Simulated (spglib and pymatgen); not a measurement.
Al₂PH₃O₇: a form to analyse

Space group C2/m (No. 12); a = 13.2734 Å, b = 8.1283 Å, c = 5.1607 Å, α = 90.00°, β = 112.26°, γ = 90.00°

```csv
atom,site,symmetry,x,y,z
Al,4g,2,0.0000,0.1990,0.0000
Al,4i,m,0.3106,0.5000,0.0191
H,4i,m,0.1260,0.0000,0.3975
H,8j,1,0.3886,0.2470,0.2986
P,4i,m,0.3525,0.0000,0.6283
O,4i,m,0.2578,0.0000,0.7334
O,4i,m,0.3039,0.0000,0.3034
O,8j,1,0.0784,0.3432,0.2833
O,4i,m,0.0848,0.0000,0.1956
O,8j,1,0.3921,0.3200,0.1522
```

Q: Which lines does a powder of this crystal give with Mo Kα radiation (λ = 0.71073 Å)?

A: Simulated powder pattern, Mo Kα, λ = 0.71073 Å (kinematic, ideal powder, no thermal factors, no anomalous dispersion; the 30 strongest lines at most, above 1 %, up to 2θ = 45°):

```tsv
2θ (°)	d (Å)	I/Imax (%)	hkl
8.53	4.776	27	(001)
8.60	4.739	35	(-2 0 1)
9.36	4.357	8.0	(-1 1 1)
10.03	4.064	29	(020)
11.15	3.657	7.0	(310)
11.43	3.569	96	(111)
11.53	3.538	45	(-3 1 1)
12.04	3.389	100	(220)
12.79	3.191	24	(-4 0 1)
13.19	3.095	8.7	(021)
13.29	3.071	7.1	(400)
15.83	2.580	8.7	(-2 0 2)
16.17	2.526	24	(221)
16.91	2.416	7.1	(-1 1 2)
20.14	2.032	13	(040)
20.61	1.986	7.0	(202)
20.84	1.965	31	(-6 0 2)
21.10	1.941	13	(-6 2 1)
21.23	1.929	8.0	(240)
21.62	1.895	46	(331)
24.06	1.705	7.1	(132)
25.36	1.619	14	(-5 1 3)
27.32	1.505	12	(151)
27.43	1.499	7.0	(422)
27.54	1.493	13	(332)
27.69	1.485	13	(-8 2 2)
27.92	1.473	9.6	(730)
30.42	1.355	11	(060)
31.97	1.290	18	(-9 3 1)+(-4 0 4)
35.72	1.159	6.9	(-5 5 3)+(-5 3 4)
```

Structure: Materials Project mp-1193864, relaxed with DFT. Analysis: spglib and pymatgen, 0.01 Å.
